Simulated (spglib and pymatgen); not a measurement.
Space group Fm-3m (No. 225); a = b = c = 14.8457 Å, α = β = γ = 90.00°

```
atom  site  symmetry       x       y       z
----  ----  --------  ------  ------  ------
Li      4b      m-3m  0.5000  0.5000  0.5000
Li     24d      m.mm  0.0000  0.2500  0.2500
Li     32f       .3m  0.3783  0.3783  0.3783
Li     32f       .3m  0.1778  0.1778  0.1778
Sr     24e      4m.m  0.0000  0.0000  0.2060
```

**Question.** Which reflections appear in the electron diffraction pattern down [110]?

**Answer.** one of each Friedel pair, out to 0.33 1/Å (kinematic intensities, thin crystal, no double diffraction; above 0.5 % of the strongest):

```json
[
 {"hkl": "1 -1 1", "g (1/Å)": "0.117", "d (Å)": "8.571", "I (%)": "8.4"},
 {"hkl": "1 -1 -1", "g (1/Å)": "0.117", "d (Å)": "8.571", "I (%)": "8.4"},
 {"hkl": "002", "g (1/Å)": "0.135", "d (Å)": "7.423", "I (%)": "10"},
 {"hkl": "2 -2 0", "g (1/Å)": "0.191", "d (Å)": "5.249", "I (%)": "6.9"},
 {"hkl": "1 -1 3", "g (1/Å)": "0.223", "d (Å)": "4.476", "I (%)": "0.7"},
 {"hkl": "1 -1 -3", "g (1/Å)": "0.223", "d (Å)": "4.476", "I (%)": "0.7"},
 {"hkl": "2 -2 2", "g (1/Å)": "0.233", "d (Å)": "4.286", "I (%)": "94"},
 {"hkl": "2 -2 -2", "g (1/Å)": "0.233", "d (Å)": "4.286", "I (%)": "94"},
 {"hkl": "004", "g (1/Å)": "0.269", "d (Å)": "3.711", "I (%)": "86"},
 {"hkl": "3 -3 1", "g (1/Å)": "0.294", "d (Å)": "3.406", "I (%)": "24"},
 {"hkl": "3 -3 -1", "g (1/Å)": "0.294", "d (Å)": "3.406", "I (%)": "24"},
 {"hkl": "2 -2 4", "g (1/Å)": "0.330", "d (Å)": "3.030", "I (%)": "26"},
 {"hkl": "2 -2 -4", "g (1/Å)": "0.330", "d (Å)": "3.030", "I (%)": "26"}
]
```

Structure: Materials Project mp-2272, relaxed with DFT. (spglib and pymatgen; tolerance 0.01 Å.)
